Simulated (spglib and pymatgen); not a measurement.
```yaml
crystal:
  lattice:
    - [3.83806, 0.00000, 0.00000]
    - [0.00000, 3.94606, 0.00000]
    - [0.00000, 0.00000, 11.78567]
  atoms:
    - { symbol: Ba, position: [0.00000, 0.00000, 0.68162] }
    - { symbol: Ba, position: [0.00000, 0.00000, 0.31838] }
    - { symbol: Dy, position: [0.00000, 0.00000, 0.00000] }
    - { symbol: Cu, position: [0.50000, 0.50000, 0.85386] }
    - { symbol: Cu, position: [0.50000, 0.50000, 0.14614] }
    - { symbol: Cu, position: [0.50000, 0.50000, 0.50000] }
    - { symbol: O, position: [0.50000, 0.50000, 0.66073] }
    - { symbol: O, position: [0.50000, 0.50000, 0.33927] }
    - { symbol: O, position: [0.00000, 0.50000, 0.11999] }
    - { symbol: O, position: [0.00000, 0.50000, 0.88001] }
    - { symbol: O, position: [0.50000, 0.00000, 0.50000] }
    - { symbol: O, position: [0.50000, 0.00000, 0.87883] }
    - { symbol: O, position: [0.50000, 0.00000, 0.12117] }
```

Question: Give the reciprocal lattice vectors (with 2π) and the volume of the Brillouin zone.

Answer: rows in 1/Å:
```
1.6371  0.0000  0.0000
0.0000  1.5923  0.0000
0.0000  0.0000  0.5331
```

Zone volume 1.390 Å⁻³.

Question: Reduce the Γ-centred 6×6×2 Monkhorst–Pack mesh by symmetry and time reversal: how many points are left?

Answer: 32 of 72.

The structure is the DFT-relaxed one (GGA, GGA+U or r2SCAN) of Materials Project entry mp-622105. By spglib and pymatgen, symprec 0.01 Å.
